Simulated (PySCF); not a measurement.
**Worked example: entropy of an ideal gas**

Si(F)2(Br)(Me) (CH3BrF2Si), SMILES C[Si](F)(F)Br.

The structure is a stationary point at r2SCAN-D4/def2-SVP.

r2SCAN-D4/def2-SVP in PySCF gives the harmonic wavenumbers 138, 163, 185, 234, 249, 321, 445, 721, 777, 796, 906, 969, 1270, 1417, 1422, 3048, 3157, 3165 cm⁻¹ and the rotational temperatures 0.1754, 0.0715, 0.0697 K. The molar mass is 161.02 g/mol, the symmetry number 1, the spin multiplicity 1.

Task: Work out the entropy at 298.15 K and 1 atm in the rigid-rotor, harmonic-oscillator model.

Result: 
Translation (Sackur–Tetrode at 1 atm): S = R[1.5 ln M + 2.5 ln T − 1.16487] = 172.1 J/(mol K).
Rotation: q = (√π/σ) T^1.5/√(θA θB θC) = 309000, S = R[ln q + 3/2] = 117.6 J/(mol K).
Vibration: with u = 1.4388 ν/T, each mode gives R[u/(e^u − 1) − ln(1 − e^−u)]:
```csv
ν (cm⁻¹),modes,u,S (J/(mol K))
138,1,0.67,11.85
163,1,0.79,10.52
185,1,0.89,9.53
234,1,1.13,7.73
249,1,1.20,7.27
321,1,1.55,5.46
445,1,2.15,3.39
721,1,3.48,1.18
777,1,3.75,0.95
796,1,3.84,0.88
906,1,4.37,0.57
969,1,4.68,0.44
1270,1,6.13,0.13
1417,1,6.84,0.07
1422,1,6.86,0.07
```
The stiffer modes add less than 0.005 each. Sum 60.0 J/(mol K).
Spin: R ln 1 = 0.0 J/(mol K).
Total 349.7 J/(mol K); the program's own thermochemistry gives 349.7. Translation makes up 49 % and vibration 17 %. Anharmonicity, hindered rotation and orbital degeneracy are left out.
